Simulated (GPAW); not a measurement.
Band structure of YMg₆Si (P1, 8 atoms in the cell).

```
YMg6Si
1.0
    4.95038     0.00000     0.00000
    0.00000     3.27715     5.58258
    0.00000    -3.27715     5.58258
Y Mg Si
1 6 1
Cartesian
 -0.00477   0.01476   9.22193
  0.01521  -1.66724   6.56073
 -0.01608   1.64162   6.43068
 -0.00492  -0.00742   3.62152
  2.38719  -1.60053   4.65255
  2.52079   1.61549   4.64130
  2.51303  -0.04469   1.96099
  2.49032   0.04800   7.57083
```

Method of the run: LDA (Perdew-Wang 92), GPAW PAW datasets LDA (gpaw-data 1.0.1) (plane waves; GPAW).

Settings: mode = pw; ecut = 850 eV; xc = LDA; kpts = 3 3 3; mesh shift (steps) = 0 0 0; occupations.name = fermi-dirac; occupations.width = 0.1 eV; nbands = -12; convergence.forces = 0.001 eV/Å; symmetry.symmorphic = false; symmetry.tolerance = 0.0005; maxiter = 100; bandpath_npoints = 40.

The starting cell comes from a database of computed structures (which also holds hypothetical and non-ambient phases and stackings), without a prior relaxation at this level. Its atoms were displaced at random from the sites of space group no. 38.

Levels in eV from the Fermi level, bands 34 to 41:
```tsv
point	34	35	36	37	38	39	40	41
Γ	-2.16	-2.04	-1.79	-0.66	-0.16	0.59	1.61	1.68
X	-1.66	-1.45	-0.54	0.03	0.33	0.56	0.64	1.44
S	-1.40	-0.91	-0.57	-0.29	0.18	0.43	0.66	1.48
R	-2.52	-1.89	-1.64	0.03	0.10	0.69	1.17	1.24
A	-3.25	-0.79	-0.77	-0.60	-0.37	0.10	1.07	2.16
Z	-1.86	-1.42	-1.24	-1.19	-1.09	-0.60	-0.54	-0.28
Y	-1.42	-0.68	-0.57	0.16	0.28	0.79	1.11	1.26
X1	-1.66	-1.45	-0.54	0.03	0.33	0.56	0.64	1.44
A1	-3.25	-0.79	-0.77	-0.60	-0.37	0.10	1.07	2.16
T	-2.83	-2.27	-1.53	0.05	0.14	0.98	1.00	1.22
```

Bands cross the Fermi level along this path, so the cell is metallic at this level.
